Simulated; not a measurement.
The gradient vanishes at this geometry of [C4H5Si]+ (point group Cs).

```xyz
10

C      0.7126    -1.3085    -0.2071
C     -0.6400    -1.2808    -0.4497
C     -1.2144    -0.0005    -0.2246
C     -0.3415     1.0008     0.1940
Si     1.4356     0.3374     0.3528
H     -1.2265    -2.1352    -0.7787
H     -2.2771     0.1703    -0.3756
H     -0.7120     2.0042     0.3834
H      2.3557     0.9161    -0.6437
H      1.9077     0.2962     1.7493
```
Charge +1, spin multiplicity 3.

### Question
A frequency calculation with PBE0/def2-TZVP, unrestricted as run follows. What does it show?

### Answer
Minimum. Harmonic wavenumbers (cm⁻¹): 198, 360, 484, 516, 593, 635, 676, 736, 758, 808, 895, 908 (the lowest ones). At this level the state lies 34.51 kJ/mol above the end found at multiplicity 1. At this point <S²> = 2.03.
